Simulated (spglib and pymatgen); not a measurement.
Space group Imma (No. 74); a = 4.465 Å, b = 7.129 Å, c = 7.591 Å, α = 90.00°, β = 90.00°, γ = 90.00°

```csv
atom,site,symmetry,x,y,z
Gd,4e,mm2,0.0000,0.2500,0.5325
Zn,8h,m..,0.0000,0.0457,0.1654
```

Problem. Expand the sites to the full conventional cell.

Solution. 12 atoms, in fractional coordinates:

```csv
atom,x,y,z
Gd,0.0000,0.2500,0.5325
Gd,0.0000,0.7500,0.4675
Gd,0.5000,0.2500,0.9675
Gd,0.5000,0.7500,0.0325
Zn,0.0000,0.0457,0.1654
Zn,0.0000,0.4543,0.1654
Zn,0.0000,0.5457,0.8346
Zn,0.0000,0.9543,0.8346
Zn,0.5000,0.0457,0.3346
Zn,0.5000,0.4543,0.3346
Zn,0.5000,0.5457,0.6654
Zn,0.5000,0.9543,0.6654
```

The structure is the DFT-relaxed one (GGA, GGA+U or r2SCAN) of Materials Project entry mp-1076988. Analysis: spglib and pymatgen, 0.01 Å.
